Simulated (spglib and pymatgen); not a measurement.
Space group I4/mmm (No. 139); a = 3.948 Å, b = 3.948 Å, c = 20.295 Å, α = 90.00°, β = 90.00°, γ = 90.00°

| atom | site | symmetry | x | y | z |
|---|---|---|---|---|---|
| Sr | 2b | 4/mmm | 0.0000 | 0.0000 | 0.5000 |
| Sr | 4e | 4mm | 0.0000 | 0.0000 | 0.3162 |
| Ru | 4e | 4mm | 0.0000 | 0.0000 | 0.0976 |
| O | 8g | 2mm. | 0.0000 | 0.5000 | 0.0965 |
| O | 4e | 4mm | 0.0000 | 0.0000 | 0.1957 |
| O | 2a | 4/mmm | 0.0000 | 0.0000 | 0.0000 |

All Ru atoms are moved by 0.15 Å along [110], the rest is kept.

Question: What space group results, and how do the sites split?

Answer: Orthorhombic, point group mm2 (order 4, from 16), Pearson symbol oF48. (No energy is implied.) Sites in one of the equivalent settings:

Space group Fmm2 (No. 42); a = 5.584 Å, b = 20.295 Å, c = 5.584 Å, α = 90.00°, β = 90.00°, γ = 90.00°

```json
[
 {"atom": "Sr", "site": "4a", "symmetry": "mm2", "x": "0.5000", "y": "0.5000", "z": "0.5000"},
 {"atom": "Sr", "site": "8c", "symmetry": "m..", "x": "0.0000", "y": "0.3162", "z": "0.0000"},
 {"atom": "Ru", "site": "8c", "symmetry": "m..", "x": "0.0000", "y": "0.0976", "z": "0.0269"},
 {"atom": "O", "site": "16e", "symmetry": "1", "x": "0.2500", "y": "0.0965", "z": "0.2500"},
 {"atom": "O", "site": "8c", "symmetry": "m..", "x": "0.0000", "y": "0.1957", "z": "0.0000"},
 {"atom": "O", "site": "4a", "symmetry": "mm2", "x": "0.0000", "y": "0.0000", "z": "0.0000"}
]
```

The structure is the DFT-relaxed one (GGA, GGA+U or r2SCAN) of Materials Project entry mp-5868. Worked out with spglib and pymatgen to 0.01 Å.
